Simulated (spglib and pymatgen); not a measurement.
Space group R-3m, hexagonal axes (No. 166); a = b = 10.2265 Å, c = 11.6021 Å, α = β = 90.00°, γ = 120.00°

```
atom  site  symmetry       x       y       z
----  ----  --------  ------  ------  ------
Rb      9e      .2/m  0.0000  0.5000  0.0000
B      18h        .m  0.0938  0.1876  0.0275
B      18h        .m  0.1157  0.0579  0.1158
H      18h        .m  0.1604  0.3209  0.0486
H      18h        .m  0.1977  0.0988  0.1982
Cl      3b       -3m  0.0000  0.0000  0.5000
```

Primitive lattice vectors (Å):
```
 5.1132   2.9521   3.8674
-5.1132   2.9521   3.8674
 0.0000  -5.9043   3.8674
```

Task: Compute the reciprocal basis b1, b2, b3 (a_i·b_j = 2π δ_ij).

Result: rows in 1/Å:
```
 0.6144   0.3547   0.5416
-0.6144   0.3547   0.5416
 0.0000  -0.7095   0.5416
```

Zone volume 0.7082 Å⁻³.

Task: How many irreducible k-points remain of a Γ-centred 4×4×4 mesh, with time reversal?

Result: 13 of 64.

Coordinates from mp-24798 of the Materials Project (computed, not measured). Worked out with spglib and pymatgen to 0.01 Å.
